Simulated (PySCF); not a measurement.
Gas-phase reaction: N₂ + 4 HSiNH₂ → 2 SiH₂(NH₂)₂ + 2 SiN

Method: PySCF energies plus ideal-gas RRHO corrections (1 bar). † marks an energy on the PBE0/def2-TZVP geometry and frequencies. Open shells (unrestricted): SiN (multiplicity 2); the rest are closed-shell singlets. No R ln 2 is added for the mirror-image form of SiH₂(NH₂)₂. HSiNH₂, SiH₂(NH₂)₂: computed as isolated molecules; such fragments, hydroxides, amides, oligomers or adducts are transient or little studied in the gas. The harmonic model lacks anharmonicity and excited electronic states, which grow with temperature; levels with a mode under 35 cm⁻¹ are left out. Internal rotation in HSiNH₂, SiH₂(NH₂)₂ is treated as a harmonic vibration of one conformer, which makes the entropy rough.

```csv
level,"ΔE electronic, kJ","ΔH°(298 K), kJ","ΔS°(298 K), J/K","ΔG°(2500 K), kJ"
BLYP/def2-TZVP†,226,235,-160,579
PBE/def2-TZVP†,213,222,-160,565
r2SCAN/def2-TZVP†,160,169,-160,513
LDA/def2-TZVP†,190,199,-160,543
ωB97M-V/def2-TZVP†,259,268,-160,612
```
ΔH° is lowest at r2SCAN/def2-TZVP† and highest at ωB97M-V/def2-TZVP†. No reference value is set beside these.
